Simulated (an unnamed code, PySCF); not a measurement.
C4H5BO2, SMILES C1=COB(O1)C=C. Atoms are numbered in the order given.

```xyz
12

C     -0.3577    -2.6861     0.0000
C      0.5938    -1.7430     0.0000
B      0.2499    -0.2302     0.0000
O     -1.0343     0.2949     0.0000
C     -0.8762     1.6603     0.0000
C      0.4297     1.9626     0.0000
O      1.1713     0.8046     0.0000
H     -1.4204    -2.4172     0.0000
H     -0.1219    -3.7566     0.0000
H      1.6470    -2.0489     0.0000
H     -1.7666     2.2862     0.0000
H      0.9549     2.9159     0.0000
```

Geometry: ωB97X-D3(BJ)/def2-SVP. This is a generated structure with no PubChem entry under its InChIKey; it may be hypothetical. Other conformers were not sampled.

Two levels are set side by side: PBE-D3(BJ)/def2-SVP (unnamed code) and ωB97X-D3(BJ)/def2-SVP (PySCF). Each level has its own optimised geometry; the coordinates shown are those of the second. Frequencies come from the Hessian of PySCF at each geometry. Differences are taken from unrounded values.

```json
[
 {"quantity": "mean bond length (Å)", "ωB97X-D3(BJ)": "1.268"},
 {"quantity": "bond C1–C2 (Å)", "ωB97X-D3(BJ)": "1.340"},
 {"quantity": "bond C2–B3 (Å)", "ωB97X-D3(BJ)": "1.551"},
 {"quantity": "bond B3–O4 (Å)", "ωB97X-D3(BJ)": "1.387"},
 {"quantity": "bond B3–O7 (Å)", "ωB97X-D3(BJ)": "1.386"},
 {"quantity": "bond O4–C5 (Å)", "ωB97X-D3(BJ)": "1.374"},
 {"quantity": "bond C5–C6 (Å)", "ωB97X-D3(BJ)": "1.340"},
 {"quantity": "bond C6–O7 (Å)", "ωB97X-D3(BJ)": "1.375"},
 {"quantity": "bond C1–H8 (Å)", "ωB97X-D3(BJ)": "1.096"},
 {"quantity": "bond C1–H9 (Å)", "ωB97X-D3(BJ)": "1.096"},
 {"quantity": "bond C2–H10 (Å)", "ωB97X-D3(BJ)": "1.097"},
 {"quantity": "bond C5–H11 (Å)", "ωB97X-D3(BJ)": "1.088"},
 {"quantity": "bond C6–H12 (Å)", "ωB97X-D3(BJ)": "1.088"},
 {"quantity": "highest harmonic wavenumber (cm⁻¹)", "ωB97X-D3(BJ)": "3318"},
 {"quantity": "mean harmonic wavenumber (cm⁻¹)", "ωB97X-D3(BJ)": "1323"},
 {"quantity": "zero-point energy (kcal/mol)", "ωB97X-D3(BJ)": "56.76"}
]
```

Q: What does PBE-D3(BJ) give, and how far is it from ωB97X-D3(BJ)? (Estimate from the structure and the level; the computed values follow.)

A: 
```json
[
 {"quantity": "mean bond length (Å)", "PBE-D3(BJ)": "1.275", "PBE-D3(BJ) minus ωB97X-D3(BJ)": "0.007"},
 {"quantity": "bond C1–C2 (Å)", "PBE-D3(BJ)": "1.352", "PBE-D3(BJ) minus ωB97X-D3(BJ)": "0.012"},
 {"quantity": "bond C2–B3 (Å)", "PBE-D3(BJ)": "1.543", "PBE-D3(BJ) minus ωB97X-D3(BJ)": "-0.008"},
 {"quantity": "bond B3–O4 (Å)", "PBE-D3(BJ)": "1.398", "PBE-D3(BJ) minus ωB97X-D3(BJ)": "0.011"},
 {"quantity": "bond B3–O7 (Å)", "PBE-D3(BJ)": "1.397", "PBE-D3(BJ) minus ωB97X-D3(BJ)": "0.011"},
 {"quantity": "bond O4–C5 (Å)", "PBE-D3(BJ)": "1.376", "PBE-D3(BJ) minus ωB97X-D3(BJ)": "0.002"},
 {"quantity": "bond C5–C6 (Å)", "PBE-D3(BJ)": "1.355", "PBE-D3(BJ) minus ωB97X-D3(BJ)": "0.015"},
 {"quantity": "bond C6–O7 (Å)", "PBE-D3(BJ)": "1.377", "PBE-D3(BJ) minus ωB97X-D3(BJ)": "0.002"},
 {"quantity": "bond C1–H8 (Å)", "PBE-D3(BJ)": "1.103", "PBE-D3(BJ) minus ωB97X-D3(BJ)": "0.007"},
 {"quantity": "bond C1–H9 (Å)", "PBE-D3(BJ)": "1.103", "PBE-D3(BJ) minus ωB97X-D3(BJ)": "0.007"},
 {"quantity": "bond C2–H10 (Å)", "PBE-D3(BJ)": "1.105", "PBE-D3(BJ) minus ωB97X-D3(BJ)": "0.008"},
 {"quantity": "bond C5–H11 (Å)", "PBE-D3(BJ)": "1.095", "PBE-D3(BJ) minus ωB97X-D3(BJ)": "0.007"},
 {"quantity": "bond C6–H12 (Å)", "PBE-D3(BJ)": "1.095", "PBE-D3(BJ) minus ωB97X-D3(BJ)": "0.007"},
 {"quantity": "highest harmonic wavenumber (cm⁻¹)", "PBE-D3(BJ)": "3218", "PBE-D3(BJ) minus ωB97X-D3(BJ)": "-99"},
 {"quantity": "mean harmonic wavenumber (cm⁻¹)", "PBE-D3(BJ)": "1270", "PBE-D3(BJ) minus ωB97X-D3(BJ)": "-53"},
 {"quantity": "zero-point energy (kcal/mol)", "PBE-D3(BJ)": "54.48", "PBE-D3(BJ) minus ωB97X-D3(BJ)": "-2.28"}
]
```

GGA bonds tend to be longer and softer than those of functionals with exact exchange. Differences between two approximate levels are no errors against the true value.
